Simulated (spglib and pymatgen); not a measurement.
**ScIn in P4/mmm**

```cif
data_InSc
_chemical_formula_sum 'Sc1 In1'
_space_group_name_H-M_alt 'P4/mmm'
_space_group_IT_number 123
_space_group_name_Hall '-P 4 2'
_cell_length_a 3.19494
_cell_length_b 3.19494
_cell_length_c 4.37974
_cell_angle_alpha 90.000
_cell_angle_beta 90.000
_cell_angle_gamma 90.000
loop_
_atom_site_label
_atom_site_type_symbol
_atom_site_symmetry_multiplicity
_atom_site_Wyckoff_symbol
_atom_site_fract_x
_atom_site_fract_y
_atom_site_fract_z
_atom_site_occupancy
Sc1 Sc 1 a 0.00000 0.00000 0.00000 1
In1 In 1 d 0.50000 0.50000 0.50000 1
```

Task: Do the factor-group analysis of the Γ-point phonons.

Result: Point group 4/mmm, 2 atoms in the primitive cell, 6 modes. Γ = 2A2u + 2Eu. Acoustic: A2u + Eu. IR active: A2u + Eu. Raman active: none. Silent: none. (Labels as in phonopy's character tables, standard setting.)

Coordinates from mp-1207100 of the Materials Project (computed, not measured). Analysis: spglib and pymatgen, 0.01 Å.
